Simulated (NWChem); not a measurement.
|  | SMILES | formula | geometry optimised at |
|---|---|---|---|
| A | C=[CH][GaH][OH] | C2H5GaO | PBE0/def2-SVP |
| B | C(=C)BO | C2H5BO | PBE0/def2-SVP |
| C | [F][Pb][I] | PbIF, singlet | PBE0/def2-SVP |
| D | [InH]([CH]=C)[OH] | C2H5InO | PBE0/def2-SVP |

### Question
Rank by lowest singlet excitation energy, lowest first, as NWChem gives it at B3LYP/def2-SVPD, TDA; def2 core potentials past Kr. Flexible species stand in one conformer each, which need not be the lowest.

### Answer
C (2.90 eV), D (4.77 eV), A (5.09 eV), B (5.69 eV)
